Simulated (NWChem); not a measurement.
System: CH4ClFOSi; SMILES O(C)[Si@@H](Cl)F

```xyz
9

C     -1.0715     1.8994    -0.5268
O     -0.2438     1.3786     0.5054
Si     0.5464    -0.0672     0.4890
F      1.7741    -0.0529    -0.5833
Cl    -0.7307    -1.5796    -0.1136
H     -1.7841     1.1337    -0.9037
H     -0.4637     2.2693    -1.3806
H     -1.6500     2.7484    -0.1120
H      1.0831    -0.3065     1.8492
```
Atoms are numbered in this order, from 1.

All runs: NWChem. Pople sets run with spherical d functions. The geometry was optimised at PBE-D3(BJ)/def2-SVP. Level MN15/6-31G*: energy and gradient on several grids; changes count from the extra-fine grid, which is no exact limit either.

```csv
grid,size of the energy change (μHa),largest change of a gradient component (μHa/bohr)
xcoarse,10000,2000
coarse,400,400
medium,10,100
fine,< 10,< 30
xfine,< 10,< 30
```
